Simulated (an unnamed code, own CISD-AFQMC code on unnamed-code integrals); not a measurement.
C2H4, SMILES `C=C` (excited triplet) (charge 0, multiplicity 3). This triplet is an excited state, 2.98 eV above the relaxed singlet at the level composite: frozen-core CCSD(T) with HF/cc-pVQZ and the correlation energy extrapolated as X^-3 from cc-pVTZ and cc-pVQZ, plus CCSDT(Q) minus CCSD(T) in cc-pVDZ // B3LYP-D3(BJ)/def2-TZVP (unnamed code).

Cartesian coordinates (Å):
SMILES: C=C
```xyz
6

C      0.7218    -0.0053     0.0130
C     -0.7189     0.0628    -0.0192
H      1.3149     0.6862     0.6049
H      1.2729    -0.7509    -0.5533
H     -1.3345    -0.4883     0.6863
H     -1.2476     0.6681    -0.7503
```
Charge 0, spin multiplicity 3.

Frozen-core energies in cc-pVDZ from the unnamed code at a geometry from B3LYP-D3(BJ)/def2-TZVP; the HF reference has <S^2> = 2.01 and the T1 diagnostic is 0.011.

| level | energy (Ha) |
|---|---|
| HF | -77.97147 |
| MP2 | -78.20676 |
| CCSD | -78.24300 |

Q: Estimate the energies of CCSD(T), CCSDT, phaseless AFQMC, CISD trial (own CISD-AFQMC code on the unnamed code integrals; ±0.15 mHa) and CCSDT(Q), and give each level's difference from CCSDT(Q).

A: 
```
level                                                                             energy (Ha)  difference from CCSDT(Q) (mHa)
--------------------------------------------------------------------------------  -----------  ------------------------------
MP2                                                                                 -78.20676                           43.57
CCSD                                                                                -78.24300                            7.34
CCSD(T)                                                                             -78.24925                            1.09
CCSDT                                                                               -78.25003                            0.30
phaseless AFQMC, CISD trial (own CISD-AFQMC code on the unnamed code integrals; ±0.15 mHa)    -78.25031                            0.02
CCSDT(Q)                                                                            -78.25033                            0.00
```
